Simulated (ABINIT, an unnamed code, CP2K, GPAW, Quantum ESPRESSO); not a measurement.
LaCO (P1, 6 atoms in the cell) computed with different codes at matched settings

Self-consistent single point.

```
CELL_PARAMETERS angstrom
      3.54557    -2.00557     0.00000
      3.54557     2.00557     0.00000
     -0.68026     0.00000     7.33580
ATOMIC_POSITIONS crystal
  La 0.29923 0.31601 0.28671
  La 0.69129 0.68242 0.70034
  C  0.00875 0.07701 0.93024
  C  0.97652 0.94698 0.07711
  O  0.68846 0.63370 0.37537
  O  0.33576 0.34388 0.63024
```

All programs got the same cell, k-point mesh and kind of occupations (some realise fixed ones as a very narrow smearing) (in the unnamed code's words: kpoints.mp_grid.grid = 6 6 3; scf.occupations.method = fixed); potentials, basis and cutoffs are each program's usual ones.

```
code                                                                                             model  pressure (GPa)  largest force (eV/Å)  gap on the mesh (eV)       cutoff
----------------  ------------------------------------------------------------------------------------  --------------  --------------------  --------------------  -----------
Quantum ESPRESSO                                   LDA (PZ), GBRV 1.5 ultrasoft (LDA) pseudopotentials           -6.22                 2.266                 2.738        40 Ry
GPAW                                     LDA (Perdew-Wang 92), GPAW PAW datasets LDA (gpaw-data 1.0.1)               –                 2.327                 2.721       950 eV
ABINIT                                                              LDA (PW92), PAW (JTH v2.0 LDA PAW)           -6.06                 2.324                 2.712        26 Ha
unnamed                                                            LDA (PW92), PAW files made with PBE           -6.79                 2.381                 2.718      default
CP2K              LDA (Pade form), GPW, DZVP-MOLOPT-SR-GTH basis, GTH-PADE potentials (GTH_POTENTIALS)           -5.67                 2.316                 2.721  grid 500 Ry
```

Size of the force on each atom (eV/Å): Sizes of forces hide their directions.

```tsv
code	La1	La2	C3	C4	O5	O6
Quantum ESPRESSO	0.810	0.539	2.266	2.246	0.941	0.855
GPAW	0.805	0.535	2.327	2.306	0.934	0.850
ABINIT	0.838	0.581	2.324	2.305	0.973	0.861
unnamed code	0.784	0.496	2.381	2.360	0.905	0.841
CP2K	0.884	0.683	2.316	2.307	1.057	0.904
```

A dash marks a value that a program does not give, or that is left out as unsure.

Gaps are read on the mesh.

The spread over the programs that give each value: pressure within 1.12 GPa; largest force within 0.115 eV/Å; gap on the mesh within 0.026 eV.

The starting cell comes from a database of computed structures (which also holds hypothetical and non-ambient phases and stackings), without a prior relaxation at this level. Its atoms were displaced at random from the sites of space group no. 12. On the unnamed code's run: In the base run, with a pressure of about -7 GPa the cell is away from its equilibrium volume at this level. In the base run, forces exceed 1 eV/Å.

Problem. Why do the programs differ, and what cannot be compared?

Solution. Differences of this kind can come from the potentials, where these differ, and from what each basis and cutoff leave unconverged. The zero of total energies and Fermi levels follows the potentials and each program's conventions, so they are not compared here. CP2K uses small atom-centred bases, whose incompleteness enters pressures, forces and empty levels differently from a plane-wave cutoff. The unnamed code's pressure is given at a fixed set of plane waves, as the other plane-wave codes print theirs; with its correction for the finite basis it is -6.52 GPa (the shift of 0.28 GPa shows how far the cutoff is from converged). The pressure of GPAW is left out: its cutoff lies under the one at which its stress was checked. The same LDA comes in different parametrisations, which differ slightly. In the force vectors, CP2K (by 0.153) lies more than 0.08 eV/Å from the median of the plane-wave programs.

Left out of this page: FLEUR (stopped by limits of time or memory).

The unnamed code is a first-principles code.

Keys are those of the unnamed code.
